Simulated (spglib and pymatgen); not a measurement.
Simulated powder pattern, Co Kα, λ = 1.79026 Å (kinematic, ideal powder, no thermal factors, no anomalous dispersion; the 14 strongest lines at most, above 1 %, up to 2θ = 90°):

| 2θ (°) | I/Imax (%) |
|---|---|
| 28.19 | 31 |
| 34.01 | 62 |
| 44.85 | 25 |
| 45.75 | 12 |
| 47.81 | 10 |
| 48.77 | 100 |
| 48.96 | 61 |
| 58.30 | 15 |
| 60.05 | 14 |
| 72.27 | 7.2 |
| 81.83 | 16 |
| 82.41 | 14 |
| 83.92 | 14 |
| 84.57 | 7.1 |

To which candidate does the pattern belong?
A) Tl9Pd13, P-3m1 (No. 164), a = b = 9.0702 Å, c = 5.7225 Å, α = β = 90.00°, γ = 120.00°
B) AlPd, R-3, hexagonal axes (No. 148), a = b = 15.6350 Å, c = 5.2813 Å, α = β = 90.00°, γ = 120.00°
C) AlPd5, Pnma (No. 62), a = 10.8161 Å, b = 4.0030 Å, c = 8.1328 Å, α = β = γ = 90.00°
D) Al2O3, Pbcn (No. 60), a = 7.0899 Å, b = 4.8469 Å, c = 4.9854 Å, α = β = γ = 90.00°

B, AlPd, R-3, hexagonal axes (No. 148), a = b = 15.6350 Å, c = 5.2813 Å, α = β = 90.00°, γ = 120.00°

Other candidates: Al2O3, DFT-relaxed, Materials Project mp-1938; Tl9Pd13, DFT-relaxed, Materials Project mp-1297; AlPd5, DFT-relaxed, Materials Project mp-605663.

The structure is the DFT-relaxed one (GGA, GGA+U or r2SCAN) of Materials Project entry mp-669546. Worked out with spglib and pymatgen to 0.01 Å.
